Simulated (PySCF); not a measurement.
ClGeH3Zn. Atoms are numbered in the order given.

```xyz
6

Zn     0.0000     0.0000    -0.5974
Cl     0.0000     0.0000    -2.7301
Ge     0.0000     0.0000     1.7900
H      1.2465     0.7197     2.3506
H     -1.2465     0.7197     2.3506
H      0.0000    -1.4394     2.3506
```
Charge 0, spin multiplicity 1.

Geometry optimised at B3LYP-D3(BJ)/def2-SVP. The structure was generated by enumeration; whether it is a known compound was not checked.

Method: M06-2X/def2-TZVPD run with PySCF.

Atomic charges (e):

| atom | meta-Löwdin | IAO |
|---|---|---|
| Zn1 | 1.08 | ___ |
| Cl2 | -0.72 | ___ |
| Ge3 | -0.18 | ___ |
| H4 | -0.06 | ___ |
| H5 | -0.06 | ___ |
| H6 | -0.06 | ___ |

### Question
Fill in the missing entries. (Estimate from the structure and the level; the computed values follow.)

### Answer

- Zn1, IAO: 1.18
- Cl2, IAO: -0.76
- Ge3, IAO: -0.16
- H4, IAO: -0.09
- H5, IAO: -0.09
- H6, IAO: -0.09
